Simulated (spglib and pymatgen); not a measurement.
## NaGa(SiO3)2 structure problem

```
CELL_PARAMETERS angstrom
      4.85981    -4.41232     0.00000
      4.85981     4.41232     0.00000
     -1.64704     0.00000     5.08409
ATOMIC_POSITIONS crystal
  Na 0.29909 0.70091 0.25000
  Na 0.70091 0.29909 0.75000
  Ga 0.90004 0.09996 0.25000
  Ga 0.09996 0.90004 0.75000
  Si 0.19990 0.38132 0.73078
  Si 0.80010 0.61868 0.26922
  Si 0.61868 0.80010 0.76922
  Si 0.38132 0.19990 0.23078
  O  0.64006 0.65710 0.99227
  O  0.35994 0.34290 0.00773
  O  0.34290 0.35994 0.50773
  O  0.65710 0.64006 0.49227
  O  0.38352 0.89828 0.69843
  O  0.61648 0.10172 0.30157
  O  0.10172 0.61648 0.80157
  O  0.89828 0.38352 0.19843
  O  0.96639 0.80961 0.36712
  O  0.03361 0.19039 0.63288
  O  0.19039 0.03361 0.13288
  O  0.80961 0.96639 0.86712
```

Problem. Compute the reciprocal basis b1, b2, b3 (a_i·b_j = 2π δ_ij).

Solution. rows in 1/Å:
```
 0.6464  -0.7120   0.2094
 0.6464   0.7120   0.2094
 0.0000   0.0000   1.2359
```

Zone volume 1.138 Å⁻³.

Problem. How many irreducible k-points remain of a Γ-centred 5×5×7 mesh, with time reversal?

Solution. 54 of 175.

Structure: Materials Project mp-6822, relaxed with DFT. Analysis: spglib and pymatgen, 0.01 Å.
